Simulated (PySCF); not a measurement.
Gas-phase reaction: 4 SnHCl + SnCl4 → SnH4 + 4 SnCl2

Computed with PySCF and rigid-rotor harmonic-oscillator thermochemistry at 1 bar. † marks an energy on the PBE0/def2-TZVP geometry and frequencies; other levels use their own. MP2 and CCSD(T) freeze the core. All species are closed-shell singlets. Sn: scalar-relativistic def2 core potential, no spin-orbit coupling. SnHCl: computed as isolated molecules; such fragments, hydroxides, amides, oligomers or adducts are transient or little studied in the gas. MP2 isn't extrapolated to the basis-set limit; its ΔH°(298 K) is -253.4 kJ in def2-SVP and -289.2 kJ in def2-TZVPP. CCSD(T) isn't extrapolated to the basis-set limit; its ΔH°(298 K) is -243.8 kJ in def2-SVP and -267.4 kJ in def2-TZVPP. The harmonic model lacks anharmonicity and excited electronic states, which grow with temperature; levels with a mode under 35 cm⁻¹ are left out. Soft modes under 120 cm⁻¹ make the harmonic entropy rough for SnCl4, SnCl2.

| level | ΔE electronic, kJ | ΔH°(298 K), kJ | ΔS°(298 K), J/K | ΔG°(800 K), kJ |
|---|---|---|---|---|
| CCSD(T)/def2-SVP† | -253 | -244 | -11 | -233 |
| M06-2X/def2-TZVP† | -268 | -259 | -11 | -248 |
| MP2/def2-TZVPP† | -299 | -289 | -11 | -278 |
| PBE0/def2-SVP† | -298 | -289 | -11 | -278 |
| PBE0/def2-TZVP | -296 | -286 | -11 | -275 |
| ωB97M-V/def2-TZVP† | -283 | -273 | -11 | -262 |
| ωB97X-V/def2-TZVP† | -281 | -272 | -11 | -261 |
ΔH° is lowest at MP2/def2-TZVPP† and highest at CCSD(T)/def2-SVP†. No reference value is set beside these.
